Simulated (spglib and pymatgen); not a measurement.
GdCBr: a form to analyse

Space group C2/m (No. 12); a = 7.0667 Å, b = 3.8493 Å, c = 10.1767 Å, α = γ = 90.00°, β = 94.66°

| atom | site | symmetry | x | y | z |
|---|---|---|---|---|---|
| Gd | 4i | m | 0.1441 | 0.0000 | 0.1453 |
| C | 4i | m | 0.4258 | 0.0000 | 0.0362 |
| Br | 4i | m | 0.1773 | 0.0000 | 0.6689 |

Problem. List the strongest reflections for Cu Kα radiation (λ = 1.54184 Å).

Solution. Simulated powder pattern, Cu Kα, λ = 1.54184 Å (kinematic, ideal powder, no thermal factors, no anomalous dispersion; the 30 strongest lines at most, above 1 %, up to 2θ = 90°):

```json
[
 {"2θ (°)": "8.72", "I/Imax (%)": "83", "hkl": "(001)"},
 {"2θ (°)": "17.49", "I/Imax (%)": "21", "hkl": "(002)"},
 {"2θ (°)": "25.29", "I/Imax (%)": "11", "hkl": "(200)"},
 {"2θ (°)": "26.10", "I/Imax (%)": "7.3", "hkl": "(-2 0 1)"},
 {"2θ (°)": "26.39", "I/Imax (%)": "45", "hkl": "(110)"},
 {"2θ (°)": "27.50", "I/Imax (%)": "11", "hkl": "(-1 1 1)"},
 {"2θ (°)": "29.69", "I/Imax (%)": "65", "hkl": "(-2 0 2)"},
 {"2θ (°)": "31.24", "I/Imax (%)": "34", "hkl": "(-1 1 2)"},
 {"2θ (°)": "32.10", "I/Imax (%)": "23", "hkl": "(202)"},
 {"2θ (°)": "32.41", "I/Imax (%)": "100", "hkl": "(112)"},
 {"2θ (°)": "35.40", "I/Imax (%)": "20", "hkl": "(004)"},
 {"2θ (°)": "38.40", "I/Imax (%)": "15", "hkl": "(113)"},
 {"2θ (°)": "43.80", "I/Imax (%)": "41", "hkl": "(-1 1 4)"},
 {"2θ (°)": "45.24", "I/Imax (%)": "36", "hkl": "(310)"},
 {"2θ (°)": "45.76", "I/Imax (%)": "13", "hkl": "(204)"},
 {"2θ (°)": "46.81", "I/Imax (%)": "8.8", "hkl": "(311)"},
 {"2θ (°)": "47.22", "I/Imax (%)": "19", "hkl": "(020)"},
 {"2θ (°)": "47.61", "I/Imax (%)": "10", "hkl": "(-3 1 2)"},
 {"2θ (°)": "54.26", "I/Imax (%)": "7.5", "hkl": "(006)"},
 {"2θ (°)": "56.51", "I/Imax (%)": "8.1", "hkl": "(-3 1 4)"},
 {"2θ (°)": "56.78", "I/Imax (%)": "21", "hkl": "(-2 2 2)"},
 {"2θ (°)": "58.25", "I/Imax (%)": "8.5", "hkl": "(222)"},
 {"2θ (°)": "60.38", "I/Imax (%)": "8.5", "hkl": "(024)"},
 {"2θ (°)": "60.87", "I/Imax (%)": "8.5", "hkl": "(314)"},
 {"2θ (°)": "61.64", "I/Imax (%)": "7.3", "hkl": "(-4 0 4)"},
 {"2θ (°)": "62.38", "I/Imax (%)": "8.8", "hkl": "(116)"},
 {"2θ (°)": "67.86", "I/Imax (%)": "7.9", "hkl": "(224)"},
 {"2θ (°)": "70.31", "I/Imax (%)": "9.1", "hkl": "(-3 1 6)"},
 {"2θ (°)": "72.45", "I/Imax (%)": "7.8", "hkl": "(-5 1 2)"},
 {"2θ (°)": "78.32", "I/Imax (%)": "7.6", "hkl": "(132)"}
]
```

The structure is the DFT-relaxed one (GGA, GGA+U or r2SCAN) of Materials Project entry mp-567572. Worked out with spglib and pymatgen to 0.01 Å.
